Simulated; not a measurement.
DFT, PBE, plane waves, the program's default PAW files: CsNbN2 (from the phase in space group 227, mp-8978) (N4Nb2Cs2), 8 atoms, spin-polarised from a ferromagnetic start (1 μB on Nb), ending non-magnetic. Basis and mesh were picked for this test and aren't claimed converged.

```yaml
cell: 6.34, 6.34, 6.34 Å; 60, 60, 60°
task: single point
k mesh: 4×4×4
hamiltonian.xc: pbe
kind_of_files: paw
scf.occupations.method: fermi_dirac
scf.occupations.width: 0.05 eV
output.forces: true
magnetization.spin_polarized: true
binding of workers (--pin): off
k-point pools (--kpoint-pools): 1
memory maximum (--max-ram): 8GiB
accuracy: medium (default)
basis.precision: auto (default)
basis.xc_grid: 2 (default)
scf.eigensolver.kind: auto (default)
scf.mixing.algorithm: auto (default)
scf.mixing.preconditioner: auto (default)
scf.convergence.dr2_threshold: 1e-07 (default)
scf.lower_state_search: light (default)
k-points after symmetry (for each spin): 8
bands_at_the_start: 41
electrons: 64
plane waves at Γ: 3527
cutoff (eV): 420
FFT grid: 45×45×45
symmetry_operations: 48
```

One run each. The counts of a restarted run leave out the earlier run.

All on 4 threads. Base settings, kept where nothing else is said: earlier_run = none (default) (scf.initial_density.chi_scale, scf.initial_density.normalization, checkpoint.read, checkpoint.density_extrapolation, kpoints.initial_grid not set). The settings tried:
- checkpoint.read = first.ck, earlier_run = first_atom_moved_ang=0.1 orbitals_saved=false, checkpoint.density_extrapolation = follow_atoms
- checkpoint.read = first.ck, earlier_run = first_atom_moved_ang=0.1 orbitals_saved=false
- checkpoint.read = first.ck, earlier_run = first_atom_moved_ang=0.1 orbitals_saved=false, checkpoint.density_extrapolation = none
- scf.initial_density.chi_scale = 0, scf.initial_density.normalization = cell
- checkpoint.read = first.ck, earlier_run = first_atom_moved_ang=0 orbitals_saved=false scf.convergence.dr2_threshold=0.001
- checkpoint.read = first.ck, earlier_run = first_atom_moved_ang=0.3 orbitals_saved=false
- checkpoint.read = first.ck, earlier_run = first_atom_moved_ang=0.03 orbitals_saved=true, checkpoint.density_extrapolation = none
- kpoints.initial_grid = auto
- checkpoint.read = first.ck, earlier_run = first_atom_moved_ang=0 orbitals_saved=true scf.convergence.dr2_threshold=0.001
- checkpoint.read = first.ck, earlier_run = first_atom_moved_ang=0 orbitals_saved=false hamiltonian.xc=lda
- checkpoint.read = first.ck, earlier_run = first_atom_moved_ang=0 orbitals_saved=false kpoints.mp_grid.grid=2×2×2
- scf.initial_density.chi_scale = 0.1
- the base settings
- checkpoint.read = first.ck, earlier_run = first_atom_moved_ang=0.03 orbitals_saved=false

Question: Predict which of these converge in the fewest SCF iterations (all cycles of the run, searches included).

Answer: Fewest SCF iterations (all cycles of the run, searches included), with those close behind: checkpoint.read = first.ck, earlier_run = first_atom_moved_ang=0 orbitals_saved=true scf.convergence.dr2_threshold=0.001 (2); checkpoint.read = first.ck, earlier_run = first_atom_moved_ang=0 orbitals_saved=false scf.convergence.dr2_threshold=0.001 (3); checkpoint.read = first.ck, earlier_run = first_atom_moved_ang=0.03 orbitals_saved=false (4); checkpoint.read = first.ck, earlier_run = first_atom_moved_ang=0.03 orbitals_saved=true, checkpoint.density_extrapolation = none (5). Most among those that reach the base run's result: kpoints.initial_grid = auto (20). All converged.

```
setting                                                                                                                                   SCF iterations (all cycles of the run, searches included)  applications of H to a band        end
----------------------------------------------------------------------------------------------------------------------------------------  ---------------------------------------------------------  ---------------------------  ---------
checkpoint.read = first.ck, earlier_run = first_atom_moved_ang=0 orbitals_saved=true scf.convergence.dr2_threshold=0.001                                                                          2                         4068  converged
checkpoint.read = first.ck, earlier_run = first_atom_moved_ang=0 orbitals_saved=false scf.convergence.dr2_threshold=0.001                                                                         3                         8592  converged
checkpoint.read = first.ck, earlier_run = first_atom_moved_ang=0.03 orbitals_saved=false                                                                                                          4                        38034  converged
checkpoint.read = first.ck, earlier_run = first_atom_moved_ang=0.03 orbitals_saved=true, checkpoint.density_extrapolation = none                                                                  5                        29362  converged
checkpoint.read = first.ck, earlier_run = first_atom_moved_ang=0.1 orbitals_saved=false                                                                                                           6                        10278  converged
checkpoint.read = first.ck, earlier_run = first_atom_moved_ang=0.1 orbitals_saved=false, checkpoint.density_extrapolation = none                                                                  6                        10417  converged
checkpoint.read = first.ck, earlier_run = first_atom_moved_ang=0 orbitals_saved=false kpoints.mp_grid.grid=2×2×2                                                                                  6                        10131  converged
checkpoint.read = first.ck, earlier_run = first_atom_moved_ang=0.3 orbitals_saved=false                                                                                                           7                        11340  converged
checkpoint.read = first.ck, earlier_run = first_atom_moved_ang=0 orbitals_saved=false hamiltonian.xc=lda                                                                                          8                        11536  converged
checkpoint.read = first.ck, earlier_run = first_atom_moved_ang=0.1 orbitals_saved=false, checkpoint.density_extrapolation = follow_atoms                                                          9                        15245  converged
the base settings                                                                                                                                                                                10                        14141  converged
scf.initial_density.chi_scale = 0.1                                                                                                                                                              10                        14141  converged
scf.initial_density.chi_scale = 0, scf.initial_density.normalization = cell                                                                                                                      11                        15587  converged
kpoints.initial_grid = auto                                                                                                                                                                      20                        19384  converged
```

Keys are those of the program.
